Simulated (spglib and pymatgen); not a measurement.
## CeBPt4 structure problem

Space group P6/mmm (No. 191); a = b = 5.4539 Å, c = 7.6799 Å, α = β = 90.00°, γ = 120.00°

```
atom  site  symmetry       x       y       z
----  ----  --------  ------  ------  ------
Ce      1b     6/mmm  0.0000  0.0000  0.5000
Ce      1a     6/mmm  0.0000  0.0000  0.0000
B       2d      -6m2  0.3333  0.6667  0.5000
Pt      2c      -6m2  0.3333  0.6667  0.0000
Pt      6i       2mm  0.5000  0.5000  0.2993
```

### Question
Which reflections appear in the electron diffraction pattern down [011]?

### Answer
one of each Friedel pair, out to 0.85 1/Å (kinematic intensities, thin crystal, no double diffraction; above 0.5 % of the strongest):

| hkl | g (1/Å) | d (Å) | I (%) |
|---|---|---|---|
| 100 | 0.212 | 4.723 | 2.3 |
| 2 -1 1 | 0.389 | 2.570 | 12 |
| 1 1 -1 | 0.389 | 2.570 | 12 |
| 200 | 0.423 | 2.362 | 100 |
| 1 -2 2 | 0.450 | 2.223 | 71 |
| 2 -2 2 | 0.497 | 2.012 | 30 |
| 0 2 -2 | 0.497 | 2.012 | 30 |
| 3 -2 2 | 0.618 | 1.619 | 6.4 |
| 1 2 -2 | 0.618 | 1.619 | 6.4 |
| 300 | 0.635 | 1.574 | 5.2 |
| 2 -3 3 | 0.683 | 1.464 | 6.1 |
| 1 -3 3 | 0.683 | 1.464 | 6.1 |
| 4 -2 2 | 0.778 | 1.285 | 0.6 |
| 2 2 -2 | 0.778 | 1.285 | 0.6 |
| 400 | 0.847 | 1.181 | 28 |

The structure is the DFT-relaxed one (GGA, GGA+U or r2SCAN) of Materials Project entry mp-20051. (spglib and pymatgen; tolerance 0.01 Å.)
